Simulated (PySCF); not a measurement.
Gas-phase reaction: 3 C₄H₈ (cis-2-butene) ⇌ 4 C₃H₆ (cyclic)

Method: PySCF energies plus ideal-gas RRHO corrections (1 bar). 'Table' is the NASA 1993 thermochemical table (part measured, part estimated). † marks an energy on the PBE0/def2-TZVP geometry and frequencies. MP2 freezes the core. All species are closed-shell singlets. B3LYP is the form with VWN-RPA correlation. MP2 isn't extrapolated to the basis-set limit. The table's entry may be an old estimate for C₄H₈ (cis-2-butene) (not checked at source).

B3LYP/def2-TZVP† gives ΔH°(298 K) = 240.9 kJ.

Task: What does MP2/def2-SVP† give, and where does the table lie?

Result: MP2/def2-SVP†: 196.1 kJ. Table: 235.4 kJ.
